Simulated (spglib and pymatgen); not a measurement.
Ba$_{2}$CdGe$_{2}$O$_{7}$: one structure

A powder of Ba₂CdGe₂O₇ is tetragonal.

Simulated powder pattern, Cu Kα, λ = 1.54184 Å (kinematic, ideal powder, no thermal factors, no anomalous dispersion; the 18 strongest lines at most, above 1 %, up to 2θ = 90°):

```tsv
2θ (°)	I/Imax (%)
21.56	16
26.03	33
28.01	100
29.06	6.7
32.21	14
32.58	34
39.88	8.8
42.91	5.9
43.93	6.3
44.22	6.9
46.05	12
46.47	28
46.75	7.1
47.29	8.8
54.90	10
56.47	6.2
59.66	14
73.77	5.7
```

Problem. What lattice and cell parameters give these lines?

Solution. Centring P, a = b = 8.691 Å, c = 5.558 Å, α = β = γ = 90.00°. Lines: 21.56° (111), 26.03° (201), 28.01° (211), 29.06° (220), 32.21° (002), 32.58° (310), 39.88° (212), 42.91° (410), 43.93° (222), 44.22° (330), 46.05° (411), 46.47° (312), 46.75° (420), 47.29° (331), 54.90° (213), 56.47° (511), 59.66° (521), 73.77° (602). The structure behind the pattern has space group P-42₁m (No. 113); the lines alone need not fix it.

Coordinates from mp-1214739 of the Materials Project (computed, not measured). Worked out with spglib and pymatgen to 0.01 Å.
